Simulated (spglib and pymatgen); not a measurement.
Space group P-6m2 (No. 187); a = b = 5.338 Å, c = 4.055 Å, α = β = 90.00°, γ = 120.00°

```
atom  site  symmetry       x       y       z
----  ----  --------  ------  ------  ------
Nd      1e      -6m2  0.6667  0.3333  0.0000
Al      1a      -6m2  0.0000  0.0000  0.0000
Cu      1c      -6m2  0.3333  0.6667  0.0000
Cu      3k       mm2  0.1676  0.3353  0.5000
```

In a 2×2×2 supercell of the conventional cell, repeated periodically, the Al atom at (0.0000, 0.0000, 0.0000) of the first cell is replaced by Sc; no atom relaxes.

Task: Give the symmetry of the changed crystal and its independent sites.

Result: Hexagonal, point group -6m2 (order 12, from 12), Pearson symbol hP48. Sites in one of the equivalent settings:

Space group P-6m2 (No. 187); a = 10.6766 Å, b = 10.6766 Å, c = 8.1095 Å, α = 90.00°, β = 90.00°, γ = 120.00°

```tsv
atom	site	symmetry	x	y	z
Nd	3j	mm2	0.3333	0.1667	0.0000
Nd	3k	mm2	0.3333	0.1667	0.5000
Nd	1c	-6m2	0.3333	0.6667	0.0000
Nd	1d	-6m2	0.3333	0.6667	0.5000
Sc	1a	-6m2	0.0000	0.0000	0.0000
Al	1b	-6m2	0.0000	0.0000	0.5000
Al	3j	mm2	0.0000	0.5000	0.0000
Al	3k	mm2	0.5000	0.5000	0.5000
Cu	3j	mm2	0.1667	0.3333	0.0000
Cu	3k	mm2	0.1667	0.3333	0.5000
Cu	1e	-6m2	0.6667	0.3333	0.0000
Cu	1f	-6m2	0.6667	0.3333	0.5000
Cu	6n	.m.	0.0838	0.1676	0.2500
Cu	12o	1	0.0838	0.4162	0.2500
Cu	6n	.m.	0.5838	0.1676	0.2500
```

Structure: Materials Project mp-1220197, relaxed with DFT. Worked out with spglib and pymatgen to 0.01 Å.
